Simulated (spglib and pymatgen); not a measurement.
Space group Pnma (No. 62); a = 12.3517 Å, b = 8.9716 Å, c = 9.1235 Å, α = β = γ = 90.00°

```tsv
atom	site	symmetry	x	y	z
Ba	8d	1	0.3230	0.0067	0.3780
Ga	4c	.m.	0.0947	0.2500	0.1713
Sb	4c	.m.	0.0234	0.2500	0.5236
S	8d	1	0.0547	0.0518	0.3275
S	4c	.m.	0.2108	0.2500	0.6175
S	4c	.m.	0.2733	0.2500	0.1171
S	4c	.m.	0.0077	0.7500	0.0306
```

**Question.** How many optical modes are there at Γ, of which symmetry, and which show in IR and Raman spectra?

**Answer.** Point group mmm, 36 atoms in the primitive cell, 108 modes. Γ = 16Ag + 11B1g + 16B2g + 11B3g + 11Au + 16B1u + 11B2u + 16B3u. Acoustic: B1u + B2u + B3u. IR active: 15B1u + 10B2u + 15B3u. Raman active: 16Ag + 11B1g + 16B2g + 11B3g. Silent: 11Au. (Labels as in phonopy's character tables, standard setting.)

Structure: Materials Project mp-1203806, relaxed with DFT. Worked out with spglib and pymatgen to 0.01 Å.
